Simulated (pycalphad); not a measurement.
**Effect of Zn content in Mg-Zn**

Source of the numbers: pycalphad with the COST 507 light-alloy database (1999); pressure 1 atm. The database dates from 1999; later assessments differ in places, in temperatures and in the compounds included. Amounts are mole fractions of atoms.

| alloy | liquidus (K) | first solid | solidus (K) | phases at 575 K |
|---|---|---|---|---|
| Mg-24.76Zn (wt.%) | 829 | HCP_A3 | 614 | HCP_A3 0.83, MGZN 0.17 |
| Mg-42.85Zn (wt.%) | ? | HCP_A3 | 614 | ? |
| Mg-56.65Zn (wt.%) | 659 | MG2ZN3 | 614 | MGZN 0.61, HCP_A3 0.39 |
| Mg-67.53Zn (wt.%) | 767 | LAVES_C14 | 614 | MGZN 0.83, HCP_A3 0.17 |
| Mg-94.83Zn (wt.%) | 734 | LAVES_C14 | 640 | MG2ZN11 0.83, HCP_ZN 0.17 |

Some entries are withheld; supply them.


- Mg-42.85Zn (wt.%), liquidus (K): 713
- Mg-42.85Zn (wt.%), phases at 575 K: HCP_A3 0.61, MGZN 0.39

Database names, with the compositions (at.%) that they take in these runs: MGZN: Zn 52 Mg 48; MG2ZN3: Zn 60 Mg 40; LAVES_C14: Zn 66 Mg 33; MG2ZN11: Zn 85 Mg 15. HCP_A3 is hcp; HCP_ZN is hcp (Zn).
